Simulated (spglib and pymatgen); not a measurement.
Simulated powder pattern, Co Kα, λ = 1.79026 Å (kinematic, ideal powder, no thermal factors, no anomalous dispersion; the 14 strongest lines at most, above 1 %, up to 2θ = 90°):

```
2θ (°)  I/Imax (%)
------  ----------
10.62          4.0
21.33          2.4
26.39          2.5
34.18          100
37.67           32
43.45           11
43.69          1.1
50.40          1.5
54.33           17
58.83           26
65.77           33
71.99           11
73.79           12
80.43          5.6
```

Q: Which structure gives this pattern?
(A) TmBi2IO4, P4/mmm (No. 123), a = b = 3.9214 Å, c = 9.6731 Å, α = β = γ = 90.00°
(B) SrBiIO2, Cmcm (No. 63), a = 5.9501 Å, b = 13.8672 Å, c = 5.8233 Å, α = β = γ = 90.00°
(C) TbBi2IO4, P4/mmm (No. 123), a = b = 3.9545 Å, c = 9.7372 Å, α = β = γ = 90.00°
(D) GdBi2IO4, P4/mmm (No. 123), a = b = 3.9740 Å, c = 9.7068 Å, α = β = γ = 90.00°

A: A, TmBi2IO4, P4/mmm (No. 123), a = b = 3.9214 Å, c = 9.6731 Å, α = β = γ = 90.00°

Other candidates: SrBiIO2, DFT-relaxed, Materials Project mp-552547; GdBi2IO4, DFT-relaxed, Materials Project mp-628631; TbBi2IO4, DFT-relaxed, Materials Project mp-552857.

Structure: Materials Project mp-552738, relaxed with DFT. By spglib and pymatgen, symprec 0.01 Å.
